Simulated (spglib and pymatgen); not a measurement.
Simulated powder pattern, Cu Kα, λ = 1.54184 Å (kinematic, ideal powder, no thermal factors, no anomalous dispersion; the 14 strongest lines at most, above 1 %, up to 2θ = 90°):

```json
[
 {"2θ (°)": "22.58", "I/Imax (%)": "15"},
 {"2θ (°)": "25.81", "I/Imax (%)": "12"},
 {"2θ (°)": "29.14", "I/Imax (%)": "46"},
 {"2θ (°)": "33.46", "I/Imax (%)": "100"},
 {"2θ (°)": "39.31", "I/Imax (%)": "46"},
 {"2θ (°)": "44.08", "I/Imax (%)": "36"},
 {"2θ (°)": "51.39", "I/Imax (%)": "19"},
 {"2θ (°)": "51.79", "I/Imax (%)": "7.2"},
 {"2θ (°)": "53.71", "I/Imax (%)": "17"},
 {"2θ (°)": "60.52", "I/Imax (%)": "25"},
 {"2θ (°)": "64.11", "I/Imax (%)": "11"},
 {"2θ (°)": "69.98", "I/Imax (%)": "15"},
 {"2θ (°)": "74.28", "I/Imax (%)": "19"},
 {"2θ (°)": "76.37", "I/Imax (%)": "10.0"}
]
```

Problem. Which structure gives this pattern?
A. NdSiNi, I4₁md (No. 109), a = b = 4.1087 Å, c = 13.8067 Å, α = β = γ = 90.00°
B. NdSi3Os, I4mm (No. 107), a = b = 4.2427 Å, c = 9.9401 Å, α = β = γ = 90.00°
C. Lu(SiNi)2, I4/mmm (No. 139), a = b = 3.8870 Å, c = 9.4303 Å, α = β = γ = 90.00°
D. NdSiNi4, Cmmm (No. 65), a = 5.1340 Å, b = 8.2104 Å, c = 3.9257 Å, α = β = γ = 90.00°

Solution. A, NdSiNi, I4₁md (No. 109), a = b = 4.1087 Å, c = 13.8067 Å, α = β = γ = 90.00°

Other candidates: Lu(SiNi)2, DFT-relaxed, Materials Project mp-12100; NdSiNi4, DFT-relaxed, Materials Project mp-1070857; NdSi3Os, DFT-relaxed, Materials Project mp-1068775.

The structure is the DFT-relaxed one (GGA, GGA+U or r2SCAN) of Materials Project entry mp-1206381. Analysis: spglib and pymatgen, 0.01 Å.
